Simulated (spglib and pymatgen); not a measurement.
**Eu$_{2}$(Ga$_{3}$Ir)$_{3}$ structure problem**

```cif
data_Eu8Ga36Ir12
_chemical_formula_sum 'Eu8 Ga36 Ir12'
_space_group_name_H-M_alt 'Cmcm'
_space_group_IT_number 63
_space_group_name_Hall '-C 2c 2'
_cell_length_a 13.02282
_cell_length_b 7.57482
_cell_length_c 9.72802
_cell_angle_alpha 90.000
_cell_angle_beta 90.000
_cell_angle_gamma 90.000
loop_
_atom_site_label
_atom_site_type_symbol
_atom_site_symmetry_multiplicity
_atom_site_Wyckoff_symbol
_atom_site_fract_x
_atom_site_fract_y
_atom_site_fract_z
_atom_site_occupancy
Eu1 Eu 8 g 0.33543 0.33329 0.25000 1
Ga1 Ga 8 f 0.00000 0.66402 0.05943 1
Ga2 Ga 16 h 0.16533 0.16917 0.07263 1
Ga3 Ga 4 c 0.00000 0.13066 0.25000 1
Ga4 Ga 8 g 0.10331 0.43843 0.25000 1
Ir1 Ir 4 a 0.00000 0.00000 0.00000 1
Ir2 Ir 8 e 0.32955 0.00000 0.00000 1
```

Which lines does a powder of this crystal give with Cu Kα radiation (λ = 1.54184 Å)?

Simulated powder pattern, Cu Kα, λ = 1.54184 Å (kinematic, ideal powder, no thermal factors, no anomalous dispersion; the 30 strongest lines at most, above 1 %, up to 2θ = 90°):

| 2θ (°) | I/Imax (%) | hkl |
|---|---|---|
| 18.24 | 26 | (002) |
| 23.62 | 23 | (310) |
| 29.90 | 33 | (022) |
| 30.01 | 67 | (312) |
| 36.48 | 40 | (023)+(510) |
| 36.57 | 75 | (313) |
| 36.96 | 45 | (004) |
| 37.59 | 14 | (421) |
| 41.08 | 12 | (512) |
| 41.37 | 100 | (330) |
| 41.61 | 49 | (600) |
| 44.26 | 16 | (024) |
| 44.34 | 31 | (314) |
| 45.55 | 32 | (332) |
| 45.78 | 16 | (602) |
| 51.81 | 14 | (042) |
| 52.08 | 28 | (622) |
| 56.67 | 30 | (334) |
| 56.86 | 15 | (604) |
| 62.29 | 12 | (026) |
| 62.35 | 24 | (316) |
| 68.36 | 12 | (352) |
| 68.53 | 12 | (642) |
| 68.82 | 12 | (912) |
| 72.18 | 12 | (353) |
| 72.35 | 12 | (643) |
| 72.63 | 12 | (913) |
| 75.77 | 15 | (930) |
| 77.72 | 19 | (626) |
| 89.89 | 13 | (660) |

Coordinates from mp-542930 of the Materials Project (computed, not measured). Analysis: spglib and pymatgen, 0.01 Å.
